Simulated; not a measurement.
DFT, PBE, plane waves, the program's default PAW files: Cr2ReO6, atoms displaced (from the phase in space group 136, mp-21241) (O12Cr4Re2), 18 atoms, spin-polarised from a ferromagnetic start (4 μB on Cr, 2 μB on Re). Basis and mesh were picked for this test and aren't claimed converged.

```yaml
cell: 4.61, 4.61, 9.16 Å; 90, 90, 90°
distance_to_the_nearest_atom: 1.87 to 1.98 Å
task: single point
k mesh: 4×4×2
hamiltonian.xc: pbe
kind_of_files: paw
scf.occupations.method: fermi_dirac
scf.occupations.width: 0.05 eV
output.forces: true
magnetization.spin_polarized: true
binding of workers (--pin): off
k-point pools (--kpoint-pools): 1
memory maximum (--max-ram): 8GiB
accuracy: medium (default)
basis.precision: auto (default)
basis.xc_grid: 2 (default)
scf.eigensolver.kind: auto (default)
scf.convergence.dr2_threshold: 1e-07 (default)
scf.lower_state_search: light (default)
k-points after symmetry (for each spin): 20
bands_at_the_start: 107
electrons: 158
plane waves at Γ: 3823
cutoff (eV): 420
FFT grid: 32×32×64
symmetry_operations: 1
```

One run each.

All on 4 threads. Base settings, kept where nothing else is said: scf.mixing.algorithm = auto (default), scf.mixing.preconditioner = auto (default), scf.algorithm = auto (default) (scf.mixing.beta, scf.mixing.ndim, scf.mixing.q_tf, scf.mixing.beta_mag not set). The settings tried:
- scf.mixing.preconditioner = kerker
- scf.mixing.algorithm = msr1
- scf.mixing.algorithm = anderson, scf.mixing.ndim = 1
- scf.mixing.ndim = 16
- scf.mixing.ndim = 4
- the base settings
- scf.mixing.algorithm = broyden
- scf.mixing.algorithm = broyden, scf.mixing.preconditioner = none
- scf.mixing.algorithm = broyden, scf.mixing.beta_mag = 2
- scf.mixing.preconditioner = none
- scf.mixing.algorithm = broyden, scf.mixing.beta = 0.3
- scf.mixing.preconditioner = local_kerker
- scf.mixing.algorithm = broyden, scf.mixing.preconditioner = kerker, scf.mixing.q_tf = 0.5 1/Å
- scf.mixing.algorithm = broyden, scf.mixing.preconditioner = kerker
- scf.mixing.algorithm = broyden, scf.mixing.beta = 0.7
- scf.mixing.algorithm = broyden, scf.mixing.beta_mag = 0.3
- scf.mixing.algorithm = broyden, scf.mixing.beta = 0.1
- scf.mixing.algorithm = broyden, scf.mixing.preconditioner = kerker, scf.mixing.q_tf = 1.5 1/Å
- scf.mixing.preconditioner = resta
- scf.mixing.algorithm = anderson, scf.mixing.ndim = 4
- scf.mixing.preconditioner = ldos
- scf.algorithm = direct_min
- scf.mixing.preconditioner = kerker_dos
- scf.mixing.algorithm = anderson, scf.mixing.ndim = 16
- scf.mixing.algorithm = anderson
- scf.mixing.algorithm = broyden, scf.mixing.beta = 1

Problem. Predict which of these converge in the fewest SCF iterations (all cycles of the run, searches included).

Solution. Fewest SCF iterations (all cycles of the run, searches included): scf.algorithm = direct_min (9). Most among those that reach the base run's result: scf.mixing.algorithm = anderson, scf.mixing.ndim = 1 (64). All converged.

```csv
setting,"SCF iterations (all cycles of the run, searches included)",applications of H to a band,end
scf.algorithm = direct_min,9,683447,converged
scf.mixing.preconditioner = local_kerker,13,98179,converged
scf.mixing.preconditioner = ldos,13,97344,converged
scf.mixing.preconditioner = kerker_dos,14,105717,converged
"scf.mixing.algorithm = broyden, scf.mixing.preconditioner = kerker, scf.mixing.q_tf = 0.5 1/Å",14,109733,converged
"scf.mixing.algorithm = broyden, scf.mixing.preconditioner = kerker, scf.mixing.q_tf = 1.5 1/Å",14,103992,converged
the base settings,16,114881,converged
scf.mixing.algorithm = msr1,16,114881,converged
scf.mixing.preconditioner = kerker,16,114881,converged
"scf.mixing.algorithm = broyden, scf.mixing.preconditioner = none",16,115975,converged
scf.mixing.ndim = 16,16,110900,converged
"scf.mixing.algorithm = broyden, scf.mixing.beta = 1",17,134920,converged
scf.mixing.preconditioner = none,18,124847,converged
scf.mixing.preconditioner = resta,18,124847,converged
"scf.mixing.algorithm = broyden, scf.mixing.beta = 0.7",18,138057,converged
scf.mixing.ndim = 4,19,134003,converged
"scf.mixing.algorithm = broyden, scf.mixing.beta_mag = 0.3",19,130677,converged
scf.mixing.algorithm = broyden,20,144844,converged
scf.mixing.algorithm = anderson,20,145616,converged
"scf.mixing.algorithm = broyden, scf.mixing.preconditioner = kerker",20,144844,converged
"scf.mixing.algorithm = broyden, scf.mixing.beta = 0.3",20,144844,converged
"scf.mixing.algorithm = anderson, scf.mixing.ndim = 16",20,144974,converged
"scf.mixing.algorithm = anderson, scf.mixing.ndim = 4",23,152735,converged
"scf.mixing.algorithm = broyden, scf.mixing.beta_mag = 2",27,190523,converged
"scf.mixing.algorithm = broyden, scf.mixing.beta = 0.1",33,207907,converged
"scf.mixing.algorithm = anderson, scf.mixing.ndim = 1",64,294087,converged
```

An iteration's cost differs between solvers, so these counts don't give the time.

Keys are those of the program.
